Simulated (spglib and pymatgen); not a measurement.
# Mg2Tl: a form to analyse

Space group P-62m (No. 189); a = b = 8.0550 Å, c = 3.6983 Å, α = β = 90.00°, γ = 120.00°

| atom | site | symmetry | x | y | z |
|---|---|---|---|---|---|
| Mg | 3f | m2m | 0.0000 | 0.2790 | 0.0000 |
| Mg | 3g | m2m | 0.3786 | 0.3786 | 0.5000 |
| Tl | 2c | -6.. | 0.3333 | 0.6667 | 0.0000 |
| Tl | 1b | -62m | 0.0000 | 0.0000 | 0.5000 |

Compute the powder pattern for Cu Kα radiation (λ = 1.54184 Å).

Simulated powder pattern, Cu Kα, λ = 1.54184 Å (kinematic, ideal powder, no thermal factors, no anomalous dispersion; the 30 strongest lines at most, above 1 %, up to 2θ = 90°):

```
2θ (°)  d (Å)  I/Imax (%)         hkl
------  -----  ----------  ----------
22.07   4.028         100  (1 1 -2 0)
24.06   3.698         3.9      (0001)
27.29   3.268          60  (1 0 -1 1)
32.88   2.724          15  (1 1 -2 1)
35.37   2.537          45  (2 0 -2 1)
38.72   2.325          44  (3 0 -3 0)
42.09   2.147          48  (2 1 -3 1)
45.02   2.014          17  (2 2 -4 0)
46.11   1.969         4.0  (3 0 -3 1)
49.28   1.849         8.3      (0002)
51.69   1.769         3.4  (2 2 -4 1)
53.45   1.714          17  (3 1 -4 1)
54.61   1.680          19  (1 1 -2 2)
58.51   1.577         5.4  (4 0 -4 1)
60.85   1.522          16  (4 1 -5 0)
63.32   1.469          18  (3 2 -5 1)
64.37   1.447          20  (3 0 -3 2)
66.41   1.408         3.7  (4 1 -5 1)
68.94   1.362          10  (2 2 -4 2)
70.09   1.343         6.6  (3 3 -6 0)
72.40   1.305         6.5  (5 0 -5 1)
76.75   1.242         7.6  (4 2 -6 1)
78.85   1.214         3.3  (1 0 -1 3)
81.03   1.187         8.2  (5 1 -6 1)
81.98   1.175          14  (4 1 -5 2)
83.07   1.163         4.0  (6 0 -6 0)
83.10   1.162         4.1  (2 0 -2 3)
87.28   1.117         6.5  (5 2 -7 0)
87.31   1.117         6.4  (2 1 -3 3)
89.47   1.095         4.0  (4 3 -7 1)
```

Coordinates from mp-567244 of the Materials Project (computed, not measured). By spglib and pymatgen, symprec 0.01 Å.
